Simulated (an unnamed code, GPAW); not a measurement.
# Screening of a field by 2H-VOSe under W2COS MXene, AA', part 2 of 2

Wanted: the out-of-plane polarisability of 2H-VOSe under W2COS MXene, AA'.

GPAW 26.7.0 and the unnamed code; unnamed-code plane waves; layer without images along its normal, relaxation of atoms and in-plane cell, with D3(BJ) dispersion (the session's first sound run).

So far. Step 5 (Field on): The dipole is now -0.0948 e Å, against -0.040 in the run without a field. Step 8 (In a field): The dipole is now 0.0159 e Å, against -0.040 in the run without a field.

## (9) Field on (continued)

The electrostatic potential energy of an electron (without an applied field's), less the Fermi level, planar mean oscillates, so the rows of the table below give means over windows of 1 Å about each position, cut where the curve ends. Its maxima inside the range that stand out by 2 % of the span (Å: eV): 0.6: 6.16, 8.8: -3.08, 10.3: -10.3, 11.8: 4.80, 14.0: -6.46, 15.7: -12.8, 16.5: -13.9, 18.0: -11.3. Its minima: 8.0: -23.0, 9.8: -15.4, 10.5: -11.8, 13.4: -20.4, 15.0: -26.7, 16.1: -16.0, 17.2: -27.5, 18.3: -12.9.

Electrostatic potential energy of an electron (without an applied field's), less the Fermi level, planar mean against z; means over each step:

z (Å), electrostatic potential energy of an electron (without an applied field's), less the Fermi level, planar mean (eV) and a bar from the least value:
```
        0        5.9 ##############################
        1        6.2 ##############################
        2        6.2 ##############################
        3        6.2 ##############################
        4        6.2 ##############################
        5        6.1 ##############################
        6        5.9 ##############################
        7        1.7 #########################
        8      -16.4 ######
        9       -6.0 #################
       10      -12.8 ##########
       11       -2.9 ####################
       12        3.9 ############################
       13      -10.9 ############
       14      -10.0 #############
       15      -22.2 
       16      -14.5 ########
       17      -22.2 
       18      -13.8 #########
       19        0.5 ########################
       20        4.5 ############################
       21        4.6 ############################
       22        4.6 ############################
       23        4.6 ############################
       24        4.6 ############################
       25        4.6 ############################
       26        4.7 ############################
```

The dipole is now 0.0712 e Å, against -0.040 in the run without a field.

## (10) Field on

The input, run.py:

```python
import json
import numpy as np
from ase import Atoms
from gpaw import GPAW, PW
from gpaw.external import ConstantElectricField

slab = Atoms(
    ['Se', 'V', 'O', 'S', 'W', 'C', 'W', 'O'],
    positions=[
        [0.00000, 1.79319, 8.00000],
        [0.00000, -0.00000, 9.75733],
        [0.00000, 1.79319, 10.64849],
        [0.00000, -0.00000, 13.32062],
        [1.55295, 0.89660, 14.98999],
        [0.00000, 1.79319, 16.12883],
        [0.00000, -0.00000, 17.21885],
        [1.55295, 0.89660, 18.35811]],
    cell=[[3.1059, 0.0, 0.0], [-1.55295, 2.68979, -0.0], [0.0, 0.0, 26.3581]],
    pbc=[True, True, False],
    magmoms=[0.0, 1.0, 0.0, 0.0, 0.0, 0.0, 0.0, 0.0])

slab.calc = GPAW(mode=PW(500), xc='PBE', kpts={'size': (12, 12, 1), 'gamma': True},
                 occupations={'name': 'fermi-dirac', 'width': 0.05}, nbands='160%',
                 convergence={'density': 1e-05}, maxiter=200,
                 poissonsolver={'dipolelayer': 'xy'},
                 external=ConstantElectricField(0.3, [0, 0, 1]),
                 symmetry={'tolerance': 1e-3}, txt='slab.txt')
result = {}
energy = slab.get_potential_energy()
fermi = slab.calc.get_fermi_level()
v = slab.calc.get_electrostatic_potential().mean((0, 1)) - fermi
n = slab.calc.get_pseudo_density().mean((0, 1))
L = slab.cell[2, 2]
z = np.arange(len(v)) * L / len(v)
low, high = slab.positions[:, 2].min(), slab.positions[:, 2].max()
below, above = np.interp([low - 5.8, high + 5.8], z, v)
slopes = [np.interp(x, z, np.gradient(v, z)) for x in (low - 5.8, high + 5.8)]
eps = np.array([[slab.calc.get_eigenvalues(k, s) for k in range(len(slab.calc.get_ibz_k_points()))]
                for s in range(slab.calc.get_number_of_spins())]) - fermi
top, bottom = eps[eps < 0].max(), eps[eps > 0].min()
dipole = slab.get_dipole_moment()[2]
print(f'energy {energy:.4f} eV, Fermi level {fermi:.4f} eV, dipole {dipole:.5f} e A')
print(f'potential 5.8 A off the faces, from the Fermi level: lower {below:.4f} eV, upper {above:.4f} eV')
print(f'slope of the potential there: lower {slopes[0]:.5f}, upper {slopes[1]:.5f} eV/A')
print(f'nearest levels on the mesh: {top:.4f} and {bottom:.4f} eV')
print('magnetic moment', round(slab.get_magnetic_moment(), 3))
result.update(energy=energy, fermi=fermi, dipole=dipole, below=below, above=above, slopes=slopes, edges=[top, bottom],
              z=z.tolist(), v=v.tolist(), n=n.tolist(), positions=slab.positions.tolist(),
              forces=slab.get_forces(apply_constraint=False).tolist(), moments=slab.get_magnetic_moments().tolist())
json.dump(result, open('result.json', 'w'))
```

Started as:

```console
> OMP_NUM_THREADS=1 OPENBLAS_NUM_THREADS=1 python run.py
```

The dipole is now 0.127 e Å, against -0.040 in the run without a field.

## (11) The series

The members are put on one axis.

This step: induced dipole against applied field (GPAW 26.7.0).

The dipole along the normal by field:

| field (V/Å) | dipole along the normal (e·Å) |
| --- | --- |
| -0.200 | -0.150 |
| -0.100 | -0.0948 |
| -0.050 | -0.0671 |
| 0.000 | -0.0397 |
| 0.050 | -0.0117 |
| 0.100 | 0.0159 |
| 0.200 | 0.0712 |
| 0.300 | 0.127 |

## (12) A changed run

One more run, with changed settings.

This step: GPAW, PAW setups; slab in vacuum (GPAW 26.7.0).

run.py, as its differences from that of step 10:

```diff
@@ -4,3 +4,2 @@
 from gpaw import GPAW, PW
-from gpaw.external import ConstantElectricField
 
@@ -23,5 +22,4 @@
                  occupations={'name': 'fermi-dirac', 'width': 0.05}, nbands='160%',
-                 convergence={'density': 1e-05}, maxiter=200,
+                 convergence={'density': 1e-05}, maxiter=100,
                  poissonsolver={'dipolelayer': 'xy'},
-                 external=ConstantElectricField(0.3, [0, 0, 1]),
                  symmetry={'tolerance': 1e-3}, txt='slab.txt')
@@ -35,4 +33,4 @@
 low, high = slab.positions[:, 2].min(), slab.positions[:, 2].max()
-below, above = np.interp([low - 5.8, high + 5.8], z, v)
-slopes = [np.interp(x, z, np.gradient(v, z)) for x in (low - 5.8, high + 5.8)]
+below, above = np.interp([low - 1.0, high + 1.0], z, v)
+slopes = [np.interp(x, z, np.gradient(v, z)) for x in (low - 1.0, high + 1.0)]
 eps = np.array([[slab.calc.get_eigenvalues(k, s) for k in range(len(slab.calc.get_ibz_k_points()))]
@@ -42,3 +40,3 @@
 print(f'energy {energy:.4f} eV, Fermi level {fermi:.4f} eV, dipole {dipole:.5f} e A')
-print(f'potential 5.8 A off the faces, from the Fermi level: lower {below:.4f} eV, upper {above:.4f} eV')
+print(f'potential 1.0 A off the faces, from the Fermi level: lower {below:.4f} eV, upper {above:.4f} eV')
 print(f'slope of the potential there: lower {slopes[0]:.5f}, upper {slopes[1]:.5f} eV/A')
```

The run finished. A setting was moved off its sound value on purpose, so it serves as a test and not as the result.

The fault put into the input: the potential probed 1 A off the face (probe = 1.0).

## (13) Results

```json
{"work function, upper and lower face": "5.744 and 4.888 eV", "dipole along the normal": "-0.0397 e Å", "induced dipole per field": "0.553 e Å per V/Å", "out-of-plane polarisability per area, α/(ε0 A)": "12.0 Å"}
```

In words: The field induces 0.553 e Å per V/Å, a polarisable thickness α/(ε0 A) of 12.0 Å beside 10.4 Å between the outermost nuclei. A perfect conductor would give the distance between its two image planes; a dielectric of thickness t gives t(1 - 1/ε). The two faces differ by 0.86 eV, the step that the slab's dipole makes (e p/(ε0 A) gives 0.86 eV), so the dipole layer is needed. The induced dipole is linear in the field over this range. The layers' spacing was relaxed with a D3(BJ) dispersion term, which the later single points do not need. The two layers were forced onto one 1×1 cell, so each is strained from its own lattice constant, in some pairs by much; the numbers describe this forced stack. One magnetic start was tried; another order may lie lower. The layer's cell and atoms come from the relaxation; spin-orbit coupling and temperature are left out.

[Logs are printed without paths, hosts, clocks, repeated set-up lines and the standing remarks that a program may print on its own settings, such as how far it seeks lower states.]

[Hosts, paths, dates, database ids (printed as entryN), source tags and the programs' standing remarks are cut or masked in the printed files.]
